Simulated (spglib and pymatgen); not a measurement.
**Hf$_{5}$Ge$_{3}$: a form to analyse**

An unreduced description of a crystal follows.

```
Hf5Ge3
1.0
    7.94169     0.00000     0.00000
  -11.91253     6.87771     0.00000
    3.97084     6.87771     5.52628
Ge Hf
6 10
Direct
  0.56554   0.79579   0.92039
  0.17631   0.29579   0.42039
  0.56554   0.18502   0.92039
  0.34400   0.07425   0.42039
  0.34400   0.68502   0.42039
  0.73323   0.57425   0.92039
  0.20785   0.18502   0.92039
  0.70169   0.68502   0.42039
  0.46093   0.93810   0.42039
  0.45477   0.60169   0.17039
  0.45477   0.26835   0.17039
  0.20785   0.43810   0.92039
  0.70169   0.43194   0.42039
  0.45477   0.76835   0.67039
  0.45477   0.10169   0.67039
  0.44861   0.93194   0.92039
```

Task: What is the symmetry of this crystal? Give space group, standard cell and sites.

Result: Hexagonal, point group 6/mmm, Pearson symbol hP16; the primitive cell holds 16 atoms. Sites, in one of the equivalent choices of origin:

Space group P6₃/mcm (No. 193); a = 7.942 Å, b = 7.942 Å, c = 5.526 Å, α = 90.00°, β = 90.00°, γ = 120.00°

| atom | site | symmetry | x | y | z |
|---|---|---|---|---|---|
| Hf | 4d | 3.2 | 0.3333 | 0.6667 | 0.0000 |
| Hf | 6g | m2m | 0.2531 | 0.2531 | 0.7500 |
| Ge | 6g | m2m | 0.3892 | 0.3892 | 0.2500 |

The structure is the DFT-relaxed one (GGA, GGA+U or r2SCAN) of Materials Project entry mp-1739. By spglib and pymatgen, symprec 0.01 Å.
